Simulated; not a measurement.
**SnSeS (layered bulk) (P3m1): converging the G0W0 gap**

How do accuracy and time trade against each other in G0W0 on SnSeS (layered bulk) (P3m1)?

Main program and level: unnamed code; G0W0 on PBEsol, plane waves, PAW; PAW set soft_1.

The structure was built from a prototype and need not be the compound's stable phase.

### Step 1. The structure

Symmetry: P3m1, No. 156, trigonal system. The conventional cell has a = 3.710 Å, b = 3.710 Å, c = 5.665 Å, α = 90.00°, β = 90.00°, γ = 120.00°. Sn has 3 S at 2.59 Å and 3 Se at 2.67 Å nearest. Nearest to S lie 3 Sn at 2.59 Å. Nearest to Se lie 3 Sn at 2.67 Å. It derives from S1Se1Sn1. Farther neighbours and most contacts between anions are not listed.

The structure was relaxed with PBEsol-D3(BJ). The runs that relaxed it are not among those shown.

### Step 2. 71 empty bands, screening to 60 eV

Now the one-shot GW correction: screening in the RPA, then the self-energy of the levels asked for. This step takes PAW set soft_1 files.

Contents of input.yaml:

```yaml
crystal:
  lattice:
    - [3.7100148256, 0.0, 0.0]
    - [-1.8550074128, 3.2129670874, 0.0]
    - [0.0, 0.0, 5.6649084228]
  atoms:
    - { symbol: Sn, position: [0.0, 0.0, 0.508226209] }
    - { symbol: S, position: [0.3333333333, 0.6666666667, 0.7655549116] }
    - { symbol: Se, position: [0.6666666667, 0.3333333333, 0.2262188794] }
kpoints:
  mp_grid: { grid: [6, 6, 4] }
hamiltonian:
  xc: pbesol
  pseudopotentials: { kind: paw, paw: { folder: soft_1 }, xc_functional: pbe }
scf:
  occupations: { method: fixed }
gw:
  n_empty_bands: 71
  ecut_chi: 60
  qp_bands: [v2, c2]
  qp_kpoints: band_edges
  screening: { model: contour_deformation }
```

The run is started by

```
$ dft run input.yaml --threads 2 --pin off --max-ram 92160MiB --backend cuda --events-out ev --progress --plain --runs-dir out --devices 1 --max-vram 13GiB
```

Numbers of over 12 decimals in the logs are rounded to 6 here.

Log:

```text
GPUs: using 1 of 1 available (devices: 1).
Engine: dft, x86_64-unknown-linux-gnu
Pseudopotentials: kind: paw
Pseudopotential: Sn, paw, valence charge 14, recommended cutoff 420 eV (normal), soft_1/Sn.paw
Pseudopotential: S, paw, valence charge 6, recommended cutoff 420 eV (normal), soft_1/S.paw
Pseudopotential: Se, paw, valence charge 16, recommended cutoff 420 eV (normal), soft_1/Se.paw
Functional definition: PBEsol
  exchange = pbesol_x
  correlation = pbesol_c
device memory: the entry about to start is reckoned to put 0.7 GiB on a device that reports 63.9 GiB free (of which the cap on the GPU budget leaves the run 13.0 GiB)
GPU FFT provider: cuFFT
GPU libraries: cuBLAS 13.8.2, cuFFT 12.4.0, cuSOLVER 12.3.4
Crystal: 3 atoms, lattice volume = 67.527 Å³
Basis set: ecut = 420 eV, 1327 PW (Γ)
Bands: 22, of which v1, the nominal top of the filled ones, is band 18 counted from 1 (17 counted from 0)
Symmetry: 6 space group operations
Space group: P3m1 (ITA 156), of the structure as read, at distance tolerance 4.1e-5 Å
k-points: 24 of 144 (time reversal used)
Non-local potential: Sn, projectors of the file, l = 0: 2, l = 1: 2, l = 2: 2, l = 3: 1
Non-local potential: S, projectors of the file, l = 0: 2, l = 1: 2, l = 2: 1
Non-local potential: Se, projectors of the file, l = 0: 2, l = 1: 2, l = 2: 3, l = 3: 1
PAW form: soft (Blöchl's): semilocal exchange-correlation on the pseudo side does not see the compensation charge
PAW frozen core: Sn, regenerated for the run's functional, and the local potential with it (the file was generated under x = pbe(κ = 0.804, μ = 0.219515), c = pbe(β = 0.066725))
PAW frozen core: S, regenerated for the run's functional, and the local potential with it (the file was generated under x = pbe(κ = 0.804, μ = 0.219515), c = pbe(β = 0.066725))
PAW frozen core: Se, regenerated for the run's functional, and the local potential with it (the file was generated under x = pbe(κ = 0.804, μ = 0.219515), c = pbe(β = 0.066725))
PAW one-centre angular grid: Sn, 590 points (default); XC on 64 Gauss nodes
PAW one-centre angular grid: S, 110 points (default); XC on 64 Gauss nodes
PAW one-centre angular grid: Se, 590 points (default); XC on 64 Gauss nodes
Initial density: superposition of atomic densities (chi_scale 0.1, normalization cell, long waves kept (reshape's long-wave potential 0.06 eV rms))
Initial wavefunctions: pseudopotential atomic-orbital guess
GPU buffer pool allocated for 25000 grid points (all kernels)
GPU transforms: local potential and band sums: pruned to the plane-wave sphere, on 25×25×40
Functional: x = pbesol(κ = 0.804, μ = 0.123457), c = pbesol(β = 0.046)
SCF iter   1: F=—  HF=-12260.415411 eV  |F-HF|=—  |Δ(HF+E_count)|=         —  Δρ=3.50e-2  dr2=1.53e0  ethr=3.10e-3  ⟨swp⟩=4.8  Hψ=2340  notcnv=0  defer=46
preconditioner: auto → Resta (q_TF=auto, 2.457 Å⁻¹)  ε∞=3.0  [insulator: Δε(μ)=0.677 eV  Ē_g=16.134 eV  n_scr=22 (ndim 8)  ℏωp=23.0 eV  f_vac=0.004  ε∞_Penn≈3.0]
SCF iter   2: F=—  HF=-12260.054706 eV  |F-HF|=—  |Δ(HF+E_count)|=   3.61e-1  Δρ=1.68e-2  dr2=1.49e-1  ethr=3.10e-3  ⟨swp⟩=2.4  Hψ=857  notcnv=0  defer=34
SCF iter   3: F=—  HF=-12260.020187 eV  |F-HF|=—  |Δ(HF+E_count)|=   3.45e-2  Δρ=6.52e-3  dr2=1.96e-2  ethr=4.14e-4  ⟨swp⟩=2.3  Hψ=791  notcnv=0  defer=46
SCF iter   4: F=—  HF=-12260.017595 eV  |F-HF|=—  |Δ(HF+E_count)|=   2.59e-3  Δρ=1.27e-3  dr2=1.28e-3  ethr=5.44e-5  ⟨swp⟩=2.0  Hψ=1010  notcnv=0  defer=45
SCF iter   5: F=—  HF=-12260.017545 eV  |F-HF|=—  |Δ(HF+E_count)|=   4.98e-5  Δρ=4.34e-4  dr2=1.12e-4  ethr=3.55e-6  ⟨swp⟩=2.0  Hψ=1008  notcnv=0  defer=48
SCF iter   6: F=—  HF=-12260.017655 eV  |F-HF|=—  |Δ(HF+E_count)|=   1.10e-4  Δρ=1.09e-4  dr2=9.78e-6  ethr=3.12e-7  ⟨swp⟩=2.0  Hψ=694  notcnv=0  defer=44
SCF iter   7: F=—  HF=-12260.017664 eV  |F-HF|=—  |Δ(HF+E_count)|=   9.04e-6  Δρ=2.73e-5  dr2=6.85e-7  ethr=2.72e-8  ⟨swp⟩=2.0  Hψ=824  notcnv=0
SCF iter   8: F=-12260.017665 eV  HF=-12260.017665 eV  |F-HF|=5.30e-8  |Δ(HF+E_count)|=   5.30e-7  Δρ=1.07e-5  dr2=9.74e-8  ethr=2.78e-10  ⟨swp⟩=7.3  Hψ=2539  notcnv=0
SCF 1 converged in 8 iterations: F = -12260.017665 eV  dr2 = 9.74e-8
  greatest PAW one-centre occupation: 1.000 electrons in one spin orbital (limit 2), on the Se atom at site 2 (counted from 0), in its partial waves of l = 2
device memory: the entry about to start is reckoned to put 0.8 GiB on a device that reports 63.2 GiB free (of which the cap on the GPU budget leaves the run 13.0 GiB)
NSCF: frozen V_eff on 24 k-points, pencils in batches of 32, up to order 88
the band table was solved once the SCF had ended and its energy, with any forces and stress, was formed, with the checks that follow a solve (2726 applications of the Hamiltonian). They found nothing against the state; the energy, forces and stress were not computed again (output.eigenvalues in the input reference)
device memory: the entry about to start is reckoned to put 2.0 GiB on a device that reports 63.3 GiB free (of which the cap on the GPU budget leaves the run 13.0 GiB)
NSCF: frozen V_eff on 24 k-points, pencils in batches of 32, up to order 376
G₀W₀ screening: q 1/24
[... further progress lines ...]
SCF converged after 8 iterations
Free energy (F): -12260.017665 eV
Harris-Foulkes:  -12260.017665 eV  (|F-HF|=5.30e-8)
Internal energy: -12260.017665 eV  (E = F + TS)
E sigma→0 (E₀):  -12260.017665 eV
Fermi energy:    8.465118 eV
--- Per-component energies (eV) ---
  E_band       = -464.342712
  E_kinetic    = 386.126558
  E_local      = -4150.247526  (includes V_loc(G=0)·N_el)
  E_nonlocal   = -170.743084
  E_hartree    = 2124.798070
  E_xc         = -297.245001
  E_vxc        = -253.456598  (∫ρ·V_xc dr)
  E_paw        = -6976.681836  (= ΣΔE_a)
  E_vpaw       = -525.614158  (= ΣTr[D̂ρ^β])
  E_aug_tail   = -0.000087  (compensation charges beyond the density's cutoff)
  E_ewald      = -3177.379999
  E_core_change = 1.355241  (= ΣΔE_core)
  E_smearing   = -0.000000  (= −TS)
  E_closure    = 0.000000  (closes the sum)
  Σ components = -12260.017665   (vs F -12260.017665, Δ=0.00e0)
--- Band table (eV; the first three rows and the last of 24) ---
  k-point 0: bands = [... 14 lower, 7.2409, 8.1042, 8.1042, 8.4651, 9.5364, 11.5069, 13.2836, 13.2836]
  k-point 1: bands = [... 14 lower, 7.2092, 7.2092, 8.1977, 8.1977, 10.5300, 11.5888, 13.0164, 13.0164]
  k-point 2: bands = [... 14 lower, 7.1822, 7.1822, 8.2901, 8.2901, 11.0907, 11.6427, 12.7736, 12.7736]
  k-point 23: bands = [... 14 lower, 3.8084, 4.2334, 8.0049, 8.1728, 11.0991, 12.8685, 12.8957, 14.4929]
--- G₀W₀: contour deformation, 7 samples at zero and on the imaginary axis and 2 off it, 144 q-points, 71 empty bands' worth ---
  eigenvalues of the whole cell's RPA ε∞ on this k-mesh (on a slab, of 1 + 4πα/V) = 12.3031, 13.5370, 13.5370; static W/v taken at q = 0 is 0.075978
  gw.qp_kpoints: band_edges: 18 of 24 stored k-points solved, in 1 pass; an edge of the gap read off the rows below is read off those points alone
    valence top: of the k-points left out ik 5 came nearest to being solved in a further pass, in band 18 (counted from 1, as in the quasiparticle table): it holds the edge there only if its correction is more favourable than any solved in that band by at least 0.502 eV; those differ by 0.118 eV
    conduction bottom: of the k-points left out ik 17 came nearest to being solved in a further pass, in band 19 (counted from 1, as in the quasiparticle table): it holds the edge there only if its correction is more favourable than any solved in that band by at least 0.575 eV; those differ by 0.163 eV
    ik  band        ε_KS         Σx   Σc(E_QP)       V_xc       Z   E_QP_lin       E_QP  E_QP is
     0    17      8.1042   -17.6241     2.0116   -15.6031  0.7431     8.0948     8.0948  root
     0    18      8.4651   -18.1902     2.1188   -16.0912  0.7418     8.4850     8.4850  root
     0    19      9.5364   -12.0197    -3.0686   -15.7755  0.7787    10.2323    10.2236  root
     0    20     11.5069    -8.1619    -3.8660   -12.5921  0.7842    12.0778    12.0712  root
     1    17      8.1977   -17.7282     1.9735   -15.7514  0.7443     8.1944     8.1944  root
     1    18      8.1977   -17.7282     1.9735   -15.7514  0.7443     8.1944     8.1944  root
     1    19     10.5300   -11.9577    -3.1844   -15.7999  0.7654    11.1976    11.1878  root
     1    20     11.5888    -8.7804    -3.8484   -13.2304  0.7792    12.1979    12.1904  root
     2    17      8.2901   -17.8391     1.9411   -15.9001  0.7454     8.2923     8.2923  root
     2    18      8.2901   -17.8391     1.9411   -15.9001  0.7454     8.2923     8.2923  root
     2    19     11.0907   -10.7601    -3.6987   -15.1259  0.7593    11.7686    11.7577  root
     2    20     11.6427    -9.8582    -3.7737   -14.2903  0.7746    12.3098    12.3010  root
     3    17      8.2528   -17.9005     2.0019   -15.9003  0.7430     8.2546     8.2546  root
     3    18      8.4462   -17.9838     2.0868   -15.8913  0.7417     8.4405     8.4405  root
     3    19     10.7566   -12.1930    -3.3673   -16.2598  0.7482    11.4673    11.4561  root
     3    20     12.2564    -8.4813    -4.0428   -13.1307  0.7790    12.8712    12.8629  root
     4    17      7.5964   -17.7369     2.3319   -15.3639  0.7280     7.5552     7.5553  root
     4    18      7.9605   -17.6979     2.1194   -15.5577  0.7375     7.9397     7.9397  root
     4    19     10.3052   -11.4969    -3.2247   -15.3788  0.7599    10.9735    10.9625  root
     4    20     12.6633    -8.7026    -4.1426   -13.4675  0.7711    13.2936    13.2856  root
     6    17      8.0420   -17.7249     2.1498   -15.5450  0.7375     8.0119     8.0119  root
     6    18      8.2648   -17.8333     1.9543   -15.8784  0.7435     8.2642     8.2642  root
     6    19     10.9730   -11.7538    -3.5466   -16.0005  0.7459    11.6846    11.6731  root
     6    20     12.3358    -9.1739    -4.0070   -13.8259  0.7776    12.9893    12.9807  root
[...]
21    17      6.1169   -17.1113     3.0838   -13.9243  0.6946     6.0138     6.0138  root
    21    18      6.3152   -16.8632     2.7882   -13.9774  0.6931     6.2172     6.2175  root
    21    19      9.3364   -10.5665    -2.9422   -14.0522  0.7670     9.8851     9.8799  root
    21    20     14.9844    -9.2743    -4.8632   -14.8481  0.7231    15.7077    15.6950  root
    23    17      8.0049   -17.9273     2.2576   -15.6230  0.7325     7.9582     7.9583  root
    23    18      8.1728   -17.8890     2.0328   -15.8327  0.7417     8.1493     8.1493  root
    23    19     11.0991   -12.0242    -3.7612   -16.4915  0.7228    11.8228    11.8052  root
    23    20     12.8685    -8.1951    -4.0954   -12.8564  0.7778    13.4390    13.4342  root
```

Run time: 10 s. Hardware: 1 × NVIDIA H100 80GB HBM3 (shared by 6 runs) with 2 threads of AMD EPYC 7R13 (Zen 3), shared host; peak memory 1.1 GiB.

Numbers from this step:

- bands summed: 89
- RPA ε∞ on this mesh (eigenvalues): 12.30, 13.54, 13.54
- plane waves in the screening matrix: 73
- q-points in the mesh: 144
- G0W0 gap on the mesh: 1.321 eV
- k of the valence top: 0, 0, 0
- k of the conduction bottom: 0, -0.5, 0.25
- starting gap on the mesh: 0.7807 eV
- Z at the valence top: 0.7418
- Z at the conduction bottom: 0.7700
- least direct G0W0 gap on the computed points: 1.739 eV

The gap on the mesh goes from 0.78 eV to 1.32 eV, a correction of +0.54 eV. Between the two edge states, bare exchange in place of the xc potential would open the gap by 5.57 eV, and correlation takes back 5.03 eV.

### Step 3. 281 empty bands, screening to 150 eV

Bands and screening cutoff are moved together, since each hides the error of the other.

input.yaml, as its differences from that of step 2:

```diff
@@ -17,4 +17,4 @@
 gw:
-  n_empty_bands: 71
-  ecut_chi: 60
+  n_empty_bands: 281
+  ecut_chi: 150.0
   qp_bands: [v2, c2]
```

Log:

```text
GPUs: using 1 of 1 available (devices: 1).
[...]
GPU FFT provider: cuFFT
GPU libraries: cuBLAS 13.8.2, cuFFT 12.4.0, cuSOLVER 12.3.4
Crystal: 3 atoms, lattice volume = 67.527 Å³
Basis set: ecut = 420 eV, 1327 PW (Γ)
Bands: 22, of which v1, the nominal top of the filled ones, is band 18 counted from 1 (17 counted from 0)
[... 1 set-up line left out ...]
[...]
k-points: 24 of 144 (time reversal used)
[...]
GPU buffer pool allocated for 25000 grid points (all kernels)
[...]
SCF iter   1: F=—  HF=-12260.415411 eV  |F-HF|=—  |Δ(HF+E_count)|=         —  Δρ=3.50e-2  dr2=1.53e0  ethr=3.10e-3  ⟨swp⟩=4.8  Hψ=2340  notcnv=0  defer=46
[...]
SCF iter   8: F=-12260.017665 eV  HF=-12260.017665 eV  |F-HF|=5.30e-8  |Δ(HF+E_count)|=   5.30e-7  Δρ=1.07e-5  dr2=9.74e-8  ethr=2.78e-10  ⟨swp⟩=7.3  Hψ=2539  notcnv=0
SCF 1 converged in 8 iterations: F = -12260.017665 eV  dr2 = 9.74e-8
[...]
NSCF: frozen V_eff on 24 k-points, pencils in batches of 32, up to order 88
[...]
NSCF: frozen V_eff on 24 k-points
G₀W₀ screening: q 1/24
[... further progress lines ...]
SCF converged after 8 iterations
Free energy (F): -12260.017665 eV
[...]
Internal energy: -12260.017665 eV  (E = F + TS)
E sigma→0 (E₀):  -12260.017665 eV
Fermi energy:    8.465118 eV
[...]
--- Band table (eV; the first three rows and the last of 24) ---
  k-point 0: bands = [... 14 lower, 7.2409, 8.1042, 8.1042, 8.4651, 9.5364, 11.5069, 13.2836, 13.2836]
  k-point 1: bands = [... 14 lower, 7.2092, 7.2092, 8.1977, 8.1977, 10.5300, 11.5888, 13.0164, 13.0164]
  k-point 2: bands = [... 14 lower, 7.1822, 7.1822, 8.2901, 8.2901, 11.0907, 11.6427, 12.7736, 12.7736]
  k-point 23: bands = [... 14 lower, 3.8084, 4.2334, 8.0049, 8.1728, 11.0991, 12.8685, 12.8957, 14.4929]
[...]
bands read: the sum over 299 bands ends inside a degenerate multiplet in 2 slots, whose members it reads at an even weight; the widest, k=0: bands 299 to 300 (counted from 1) at 1/2 each
[...]
0    17      8.1042   -17.6241     1.5430   -15.6031  0.7384     7.6194     7.6263  root
     0    18      8.4651   -18.1902     1.6148   -16.0912  0.7354     7.9751     7.9810  root
     0    19      9.5364   -12.0197    -3.5578   -15.7755  0.7739     9.7350     9.7345  root
     0    20     11.5069    -8.1619    -4.2214   -12.5921  0.7818    11.7164    11.7158  root
     1    17      8.1977   -17.7282     1.5017   -15.7514  0.7393     7.7164     7.7227  root
     1    18      8.1977   -17.7282     1.5017   -15.7514  0.7393     7.7164     7.7227  root
     1    19     10.5300   -11.9577    -3.6779   -15.7999  0.7600    10.6946    10.6942  root
     1    20     11.5888    -8.7804    -4.2320   -13.2304  0.7768    11.8077    11.8069  root
[...]
23    17      8.0049   -17.9273     1.8091   -15.6230  0.7261     7.5013     7.5098  root
    23    18      8.1728   -17.8890     1.5671   -15.8327  0.7359     7.6768     7.6837  root
    23    19     11.0991   -12.0242    -4.2658   -16.4915  0.7171    11.3020    11.3006  root
    23    20     12.8685    -8.1951    -4.4650   -12.8564  0.7732    13.0653    13.0647  root
```

Elapsed: 25 s, on 1 × NVIDIA H100 80GB HBM3 (shared by 6 runs) with 2 threads; peak memory 1.6 GiB.

Numbers from this step:

```yaml
bands_summed: 299
rpa_eps_infinity_on_this_mesh_eigenvalues: 12.26, 13.35, 13.35
plane_waves_in_the_screening_matrix: 299
q_points_in_the_mesh: 144
g0w0_gap_on_the_mesh: 1.394 eV
k_of_the_valence_top: 0, 0, 0
k_of_the_conduction_bottom: 0, -0.5, 0.25
starting_gap_on_the_mesh: 0.7807 eV
z_at_the_valence_top: 0.7354
z_at_the_conduction_bottom: 0.7658
least_direct_g0w0_gap_on_the_computed_points: 1.753 eV
```

Against the run with 6×6×4 mesh, 71 empty bands, screening to 60 eV, PAW set soft_1 files, the gap moves by +0.07 eV.

### Step 4. Side by side

Times are wall times on 1 × NVIDIA H100 80GB HBM3 (shared by 6 runs) with 2 threads of AMD EPYC 7R13 (Zen 3), shared host, good to a factor of about two.

```tsv
mesh	files	frequency	bands summed	cutoff (eV)	start (eV)	G0W0 (eV)	time	host memory (GiB)
6×6×4	PAW set soft_1	contour deformation	89	60	0.781	1.321	10 s	1.1
6×6×4	PAW set soft_1	contour deformation	299	150	0.781	1.394	25 s	1.6
```

The parts of the quasiparticle energy at the two band edges (eV; QP = start + Σx + Σc − Vxc):

```tsv
run	edge	start	Σx	Σc	Vxc	Z	QP
89 bands	valence top	8.47	-18.19	2.12	-16.09	0.74	8.48
89 bands	conduction bottom	9.25	-11.10	-2.91	-14.57	0.77	9.81
299 bands	valence top	8.47	-18.19	1.61	-16.09	0.74	7.98
299 bands	conduction bottom	9.25	-11.10	-3.34	-14.57	0.77	9.37
```

### Step 5. Outcome

| Item | Value |
| --- | --- |
| 89 bands, 60 eV | 1.321 eV |
| 299 bands, 150 eV | 1.394 eV |
| estimated limit in bands and cutoff | 1.42 eV |
| mesh and start | 6×6×4, PBEsol |

In words: A line in one over the bands through the two rungs gives 1.42 eV, +0.03 eV from the top rung; with two points alone it is an unchecked estimate. The rungs stand 0.10 eV (89 bands) and 0.03 eV (299 bands) from it. From 89 to 299 bands the gap moves by +0.07 eV while the time grows 2.5-fold. Σc changes by −0.50 eV at the valence top and −0.43 eV at the conduction bottom, so the levels themselves move more than the gap between them. The 6×6×4 mesh misses a band edge: over a band path and the mesh of a run apart the PBEsol gap is 0.60 eV, so the G0W0 gap over the zone may lie about 0.18 eV below its value on the mesh. The 6×6×4 mesh is coarse for this cell (its supercell is 22 Å along the shortest edge). The RPA ε∞ on it, from the PBEsol start, is 12.26 and 13.35; such meshes misread the long-range screening, most where the gap is narrow. The many-body steps are scalar-relativistic: spin-orbit coupling is not in them.

[Paths, hosts, dates, memory and timing lines, banners, echoed tables and standing remarks are left out of the program output.]

[Logs are printed without paths, hosts, clocks, repeated set-up lines and the standing remarks that a program may print on its own settings, such as how far it seeks lower states.]

[Runs of the session that timed out or met a known fault of the program may be left out.]

[Cells called generated may have been cut or substituted from an entry of the Crystallography Open Database or the Materials Project.]

[Hosts, paths, dates, database ids (printed as entryN), source tags and the programs' standing remarks are cut or masked in the printed files.]
